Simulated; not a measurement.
This triplet is an excited state, 1.79 eV above the relaxed singlet at the level frozen-core CCSD(T)/cc-pVTZ // B3LYP-D3(BJ)/def2-TZVP.

Species: CH3ClGe, SMILES `[CH3][Ge][Cl]` (excited triplet) (charge 0, multiplicity 3).

Give a relaxed geometry from B3LYP-D3(BJ)/def2-TZVP.

the end point of this relaxation (outside a Z-matrix the atoms follow the SMILES, hydrogens last).
Z-matrix (Å, degrees):
```
C
H 1 1.0865
H 1 1.0871 2 111.63
H 1 1.0871 2 111.63 3 126.74
Ge 1 2.0358 2 107.25 4 116.62
Cl 5 2.1946 1 112.59 2 -179.87
```
